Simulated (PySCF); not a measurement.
Ligand exchange on a metal centre used in film growth or etching (Hf OH-NH2). Gas-phase values, no solvent. One relaxed conformer stands for each flexible species; it need not be the lowest.

Calculation: PySCF with B3LYP-D3(BJ)/def2-TZVP // BP86-D3(BJ)/def2-SVP. B3LYP has the VWN-RPA correlation part, as in Gaussian. 

```json
[
 {"species": "0 of 4 OH replaced by NH2 ([Hf(OH)4])", "mean distance from the central atom to its bonded neighbours (Å)": "1.942", "coordination number": "4", "HOMO (eV)": "-8.12"},
 {"species": "2 of 4 OH replaced by NH2 ([Hf(OH)2(NH2)2])", "mean distance from the central atom to its bonded neighbours (Å)": "…", "coordination number": "4", "HOMO (eV)": "-6.41"},
 {"species": "3 of 4 OH replaced by NH2 ([Hf(OH)(NH2)3])", "mean distance from the central atom to its bonded neighbours (Å)": "2.031", "coordination number": "4", "HOMO (eV)": "-6.40"},
 {"species": "4 of 4 OH replaced by NH2", "mean distance from the central atom to its bonded neighbours (Å)": "…", "coordination number": "…", "HOMO (eV)": "-6.42"}
]
```

Some entries are withheld; supply them.


- 2 of 4 OH replaced by NH2 ([Hf(OH)2(NH2)2]), mean distance from the central atom to its bonded neighbours (Å): 2.006
- 4 of 4 OH replaced by NH2, mean distance from the central atom to its bonded neighbours (Å): 2.059
- 4 of 4 OH replaced by NH2, coordination number: 4
